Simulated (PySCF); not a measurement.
C₁₀H₁₂Mo, singlet, GFN2-xTB optimised geometry.

```
23

Mo     0.03     0.42     0.00
C      1.15     0.87     1.91
C      1.27     2.07     1.16
C      2.04     1.79     0.00
C      2.37     0.42     0.00
C      1.83    -0.15     1.19
H      0.81     0.81     2.94
H      1.00     3.06     1.50
H      2.38     2.53    -0.72
H      3.04    -0.06    -0.69
H      2.12    -1.11     1.60
C     -0.27    -1.34    -1.38
C     -1.55    -0.71    -1.33
C     -2.05    -0.82     0.00
C     -1.09    -1.48     0.78
C      0.01    -1.81    -0.06
H      0.25    -1.61    -2.28
H     -2.13    -0.39    -2.18
H     -3.04    -0.52     0.31
H     -1.23    -1.80     1.80
H      0.78    -2.53     0.18
H     -0.09     1.36    -1.27
H     -1.07     1.45     0.46
```

Density from PBE0/def2-SVP, def2 effective core potentials past Kr run with PySCF at that geometry. The core electrons that the potentials of Mo replace are not part of the density.

Minimum of the electron density along straight lines between bonded atoms, close to the bond critical point (lines longer than 1.1 times the sum of covalent radii, or with two minima, are not listed):

```tsv
bond	length / Å	ρ at the minimum / e bohr⁻³	∇²ρ there / e bohr⁻⁵	position (fraction from the first atom)
Mo1–C2	2.261	0.073	0.22	0.52
Mo1–C3	2.363	0.062	0.18	0.52
C2–C3	1.421	0.290	-0.68	0.50
Mo1–C4	2.426	0.052	0.18	0.51
C3–C4	1.417	0.295	-0.70	0.50
Mo1–C5	2.334	0.063	0.20	0.52
C4–C5	1.402	0.301	-0.73	0.50
Mo1–C6	2.229	0.085	0.17	0.53
C2–C6	1.423	0.290	-0.67	0.50
C5–C6	1.426	0.288	-0.67	0.50
C2–H7	1.080	0.280	-1.07	0.64
C3–H8	1.085	0.279	-1.07	0.64
C4–H9	1.084	0.281	-1.09	0.64
C5–H10	1.080	0.281	-1.07	0.64
C6–H11	1.084	0.279	-1.05	0.63
Mo1–C12	2.258	0.074	0.22	0.52
Mo1–C13	2.351	0.064	0.18	0.52
C12–C13	1.424	0.289	-0.67	0.50
Mo1–C14	2.427	0.052	0.18	0.51
C13–C14	1.418	0.294	-0.70	0.50
Mo1–C15	2.344	0.062	0.20	0.51
C14–C15	1.399	0.303	-0.73	0.50
Mo1–C16	2.235	0.084	0.17	0.53
C12–C16	1.422	0.290	-0.67	0.50
C15–C16	1.426	0.289	-0.67	0.50
C12–H17	1.080	0.280	-1.07	0.64
C13–H18	1.085	0.279	-1.07	0.64
C14–H19	1.083	0.282	-1.09	0.64
C15–H20	1.080	0.281	-1.07	0.64
C16–H21	1.084	0.279	-1.05	0.63
```
